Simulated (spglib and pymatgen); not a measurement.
## VP in P6₃/mmc

Space group P6₃/mmc (No. 194); a = 3.152 Å, b = 3.152 Å, c = 6.184 Å, α = 90.00°, β = 90.00°, γ = 120.00°

| atom | site | symmetry | x | y | z |
|---|---|---|---|---|---|
| V | 2a | -3m. | 0.0000 | 0.0000 | 0.0000 |
| P | 2c | -6m2 | 0.3333 | 0.6667 | 0.2500 |

Problem. Do the factor-group analysis of the Γ-point phonons.

Solution. Point group 6/mmm, 4 atoms in the primitive cell, 12 modes. Γ = B1g + E2g + 2A2u + B2u + 2E1u + E2u. Acoustic: A2u + E1u. IR active: A2u + E1u. Raman active: E2g. Silent: B1g + B2u + E2u. (Labels as in phonopy's character tables, standard setting.)

Problem. Which tensor components does the point group allow?

Solution. 
```
Item                                                                                    Value
------------------------  -------------------------------------------------------------------
Point group                                                                             6/mmm
Centre of inversion                                                                       yes
Chiral (Sohncke) group                                                                     no
Spontaneous polarisation                                                            forbidden
Dielectric tensor                                       2 independent; non-zero ε11, ε22, ε33
Piezoelectric tensor                                                                 all zero
Elastic tensor            5 independent; non-zero C11, C12, C13, C22, C23, C33, C44, C55, C66
```

(Cartesian frame: a along x, b in the xy plane; Voigt indices.)

The structure is the DFT-relaxed one (GGA, GGA+U or r2SCAN) of Materials Project entry mp-1114. Worked out with spglib and pymatgen to 0.01 Å.
